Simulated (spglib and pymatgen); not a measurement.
Simulated powder pattern, Co Kα, λ = 1.79026 Å (kinematic, ideal powder, no thermal factors, no anomalous dispersion; the 14 strongest lines at most, above 1 %, up to 2θ = 90°):

| 2θ (°) | I/Imax (%) |
|---|---|
| 24.58 | 35 |
| 28.97 | 25 |
| 32.48 | 46 |
| 38.35 | 46 |
| 41.15 | 100 |
| 46.59 | 18 |
| 50.40 | 16 |
| 61.25 | 17 |
| 62.08 | 18 |
| 67.82 | 26 |
| 69.74 | 15 |
| 71.06 | 10 |
| 83.94 | 17 |
| 88.41 | 13 |

To which candidate does the pattern belong?
A) Dy2MgSi2, P4/mbm (No. 127), a = b = 7.1573 Å, c = 4.2047 Å, α = β = γ = 90.00°
B) DyZnSi, P-6m2 (No. 187), a = b = 4.0749 Å, c = 4.0499 Å, α = β = 90.00°, γ = 120.00°
C) Nd2MgSi2, P4/mbm (No. 127), a = b = 7.3920 Å, c = 4.3742 Å, α = β = γ = 90.00°
D) Ce(MgSi)2, P4/mmm (No. 123), a = b = 4.2402 Å, c = 5.8219 Å, α = β = γ = 90.00°

A, Dy2MgSi2, P4/mbm (No. 127), a = b = 7.1573 Å, c = 4.2047 Å, α = β = γ = 90.00°

Other candidates: DyZnSi, DFT-relaxed, Materials Project mp-1225041; Nd2MgSi2, DFT-relaxed, Materials Project mp-1205494; Ce(MgSi)2, DFT-relaxed, Materials Project mp-19865.

Coordinates from mp-570561 of the Materials Project (computed, not measured). By spglib and pymatgen, symprec 0.01 Å.
